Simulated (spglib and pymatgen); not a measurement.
Space group P-31m (No. 162); a = b = 12.398 Å, c = 6.100 Å, α = β = 90.00°, γ = 120.00°

| atom | site | symmetry | x | y | z |
|---|---|---|---|---|---|
| Mo | 6i | ..2 | 0.1727 | 0.3455 | 0.0000 |
| Cl | 12l | 1 | 0.3136 | 0.4805 | 0.2397 |
| Cl | 6k | ..m | 0.3298 | 0.3298 | 0.7776 |
| Cl | 6k | ..m | 0.1694 | 0.1694 | 0.2062 |

Q: Compute the powder pattern for Cu Kα radiation (λ = 1.54184 Å).

A: Simulated powder pattern, Cu Kα, λ = 1.54184 Å (kinematic, ideal powder, no thermal factors, no anomalous dispersion; the 30 strongest lines at most, above 1 %, up to 2θ = 90°):

```
2θ (°)   d (Å)  I/Imax (%)                       hkl
------  ------  ----------  ------------------------
8.23    10.737          13                (1 0 -1 0)
14.29    6.199          26                (1 1 -2 0)
14.52    6.100          80                    (0001)
16.51    5.369          39                (2 0 -2 0)
16.71    5.304         7.4                (1 0 -1 1)
20.43    4.348          17    (2 -1 -1 1)+(1 1 -2 1)
21.90    4.058          14                (2 1 -3 0)
22.06    4.030          30                (2 0 -2 1)
24.88    3.579         5.1                (3 0 -3 0)
26.38    3.379         8.2    (3 -1 -2 1)+(2 1 -3 1)
28.92    3.087         6.3                (3 0 -3 1)
32.40    2.763         100    (2 2 -4 1)+(4 -2 -2 1)
33.80    2.652         7.2                (2 0 -2 2)
36.57    2.457         7.1                (4 0 -4 1)
41.28    2.187         4.9    (4 1 -5 1)+(5 -1 -4 1)
41.54    2.174          60    (2 2 -4 2)+(4 -2 -2 2)
44.99    2.015         6.2                (4 0 -4 2)
47.20    1.925         7.7    (4 2 -6 1)+(6 -2 -4 1)
49.03    1.858         4.6    (4 1 -5 2)+(5 -1 -4 2)
51.04    1.790          28                (6 0 -6 0)
53.35    1.717          13                (6 0 -6 1)
53.93    1.700          25    (4 -2 -2 3)+(2 2 -4 3)
54.30    1.689         5.5    (4 2 -6 2)+(6 -2 -4 2)
60.73    1.525         4.9                    (0004)
61.76    1.502          11    (8 -4 -4 1)+(4 4 -8 1)
67.83    1.382          12    (8 -4 -4 2)+(4 4 -8 2)
77.43    1.233         7.3    (4 4 -8 3)+(8 -4 -4 3)
83.24    1.161          10                (6 0 -6 4)
84.14    1.151         8.3  (8 2 -10 1)+(10 -2 -8 1)
89.64    1.094         9.5  (8 2 -10 2)+(10 -2 -8 2)
```

Coordinates from mp-569005 of the Materials Project (computed, not measured). Analysis: spglib and pymatgen, 0.01 Å.
